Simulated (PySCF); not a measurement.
Gas-phase reaction: C3H4 (allene) + 2 H = C3H6 (propylene)

Energies from PySCF, thermal terms from the rigid-rotor harmonic-oscillator model, ideal gas at 1 bar. Table values come from the NASA 1993 polynomials. † marks an energy on the PBE0/def2-TZVP geometry and frequencies. Open shells (unrestricted): H (multiplicity 2); the rest are closed-shell singlets. B3LYP is the form with VWN-RPA correlation. The harmonic model lacks anharmonicity and excited electronic states, which grow with temperature; levels with a mode under 35 cm⁻¹ are left out. Internal rotation in C3H6 (propylene) is treated as a harmonic vibration of one conformer, which makes the entropy rough.

ΔH° and ΔS° at 298 K: table -607 kJ, -206 J/K; B3LYP/def2-TZVP† -591 kJ, -207 J/K; BLYP/def2-TZVP† -568 kJ, -207 J/K; HF/def2-TZVP† -499 kJ, -207 J/K.

**Question.** With the heat capacities included, give log10 K at 500, 800, 1200, 1600, 2500 K for each.

**Answer.** 
| T (K) | table | B3LYP/def2-TZVP† | BLYP/def2-TZVP† | HF/def2-TZVP† |
|---|---|---|---|---|
| 500 | 52.4 | 50.7 | 48.3 | 41.1 |
| 800 | 28.3 | 27.1 | 25.7 | 21.1 |
| 1200 | 14.7 | 14.0 | 13.0 | 9.9 |
| 1600 | 7.9 | 7.3 | 6.6 | 4.3 |
| 2500 | 0.4 | 0.1 | -0.3 | -1.8 |
Ten kJ in ΔG° is worth 1.04 decades in K at 500 K and 0.21 at 2500 K. Holding ΔH° and ΔS° at their 298 K values would give 1.9 (table), 1.5 (B3LYP/def2-TZVP†), 1.0 (BLYP/def2-TZVP†) at 2500 K.
